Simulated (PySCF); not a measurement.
Gas-phase reaction: 2 InH + InCl₃ + 4 H = 3 InH₂Cl

Computed with PySCF and rigid-rotor harmonic-oscillator thermochemistry at 1 bar. † marks an energy on the PBE0/def2-TZVP geometry and frequencies; other levels use their own. Open shells (unrestricted): H (multiplicity 2); the rest are closed-shell singlets. In: scalar-relativistic def2 core potential, no spin-orbit coupling. InH, InH₂Cl: computed as isolated molecules; such fragments, hydroxides, amides, oligomers or adducts are transient or little studied in the gas.

PBE/def2-SVP gives ΔH°(298 K) = -874 kJ.

What do ωB97M-V/def2-TZVP†, PBE0/def2-TZVP, M06-2X/def2-TZVP† give?

ωB97M-V/def2-TZVP†: -946 kJ; PBE0/def2-TZVP: -907 kJ; M06-2X/def2-TZVP†: -913 kJ. For scale, ΔH°(298 K) is -874 kJ at this level, -946 kJ at ωB97M-V/def2-TZVP†, and runs from -1038 to -718 kJ over the 18 levels computed († marks an energy on the PBE0/def2-TZVP geometry).
